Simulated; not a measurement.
# Direct or indirect: CdICl sheet (P3m1)

```
CELL_PARAMETERS angstrom
4.14105 0.00000 0.00000
2.07052 3.58625 0.00000
0.00000 0.00000 30.05577
ATOMIC_POSITIONS crystal
I 0.33333 0.33333 0.37364
Cd 0.66667 0.66667 0.31420
Cl 0.00000 0.00000 0.26956
```

Method: PBE, independent particles, without spin-orbit coupling, line width 0.15 eV (Gaussian). The band structure gives a fundamental gap of 2.42 eV. The spectrum of vertical transitions near the edge:

```json
{"E (eV)": "1.98", "absorbance (%), E ∥ xy": "0.00"}
{"E (eV)": "2.10", "absorbance (%), E ∥ xy": "0.00"}
{"E (eV)": "2.22", "absorbance (%), E ∥ xy": "0.02"}
{"E (eV)": "2.34", "absorbance (%), E ∥ xy": "0.18"}
{"E (eV)": "2.46", "absorbance (%), E ∥ xy": "0.53"}
{"E (eV)": "2.58", "absorbance (%), E ∥ xy": "0.75"}
{"E (eV)": "2.70", "absorbance (%), E ∥ xy": "0.76"}
{"E (eV)": "2.82", "absorbance (%), E ∥ xy": "0.73"}
{"E (eV)": "2.94", "absorbance (%), E ∥ xy": "0.75"}
{"E (eV)": "3.06", "absorbance (%), E ∥ xy": "1.11"}
{"E (eV)": "3.18", "absorbance (%), E ∥ xy": "2.10"}
{"E (eV)": "3.30", "absorbance (%), E ∥ xy": "3.12"}
{"E (eV)": "3.42", "absorbance (%), E ∥ xy": "3.51"}
{"E (eV)": "3.54", "absorbance (%), E ∥ xy": "3.36"}
{"E (eV)": "3.66", "absorbance (%), E ∥ xy": "3.16"}
```

Problem. Is the gap direct or indirect, and about where do vertical transitions set in?

Solution. Direct: the band path has its least direct gap at the fundamental one, 2.42 eV, and the curves rise from there. Lines are broadened by 0.15 eV, which spreads the edge.

Cells made by substitution are models, which may or may not match a known phase.

Run times and hardware (PBE, CdICl, 3 atoms, k-mesh 8×8×1, cutoff 420 eV), all on 4 threads of Intel Xeon Platinum 8488C (Sapphire Rapids), shared host:

| run | dense mesh | wall time |
| --- | --- | --- |
| cell relaxation | – | 12 s |
| SCF and bands | – | 7.7 s |
| SCF and optical response | 15×15×1 | 37 s |

[Logs are printed without paths, hosts, clocks, repeated set-up lines and the standing remarks that a program may print on its own settings, such as how far it seeks lower states.]
